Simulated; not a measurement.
Process, species as SMILES: CC(C)(C)[SiH3] -> C[Si](C)(C)C [tetramethylsilane]
Structures are relaxed separately at B3LYP-D3(BJ)/def2-TZVP. Frequencies are from the program.

Property: isomerisation energy (enthalpy at 298 K, with B3LYP-D3(BJ) rigid-rotor harmonic-oscillator terms), in kJ/mol. Valence correlation only, unless marked. Spin-orbit coupling is left out. Non-relativistic. CBS(X,Y): correlation extrapolated as X^-3; Hartree-Fock from the larger set.

| level | program | isomerisation energy (kJ/mol) |
|---|---|---|
| BLYP/def2-TZVPD | unnamed code | -138.3 |
| BHLYP-D3(BJ)/def2-TZVPD | unnamed code + dftd3 | -131.6 |
| HSE06-D3(BJ)/def2-TZVPD | unnamed code + dftd3 | -135.3 |
| HSE06/def2-TZVPD | unnamed code | -136.6 |
| PBE-QIDH/def2-TZVPD | unnamed code | ? |
| SCS-MP2/6-31G | unnamed code | -126.3 |
| SCS-MP2/cc-pV(D+d)Z | unnamed code | -94.5 |
| CCSD/aug-cc-pV(T+d)Z | unnamed code | -129.5 |
| CCSD(T)/CBS(cc-pV(T+d)Z,cc-pV(Q+d)Z) | unnamed code | ? |

Question: What belongs in the gaps?

Answer: 
- PBE-QIDH/def2-TZVPD, isomerisation energy (kJ/mol): -131.7
- CCSD(T)/CBS(cc-pV(T+d)Z,cc-pV(Q+d)Z), isomerisation energy (kJ/mol): -133.5
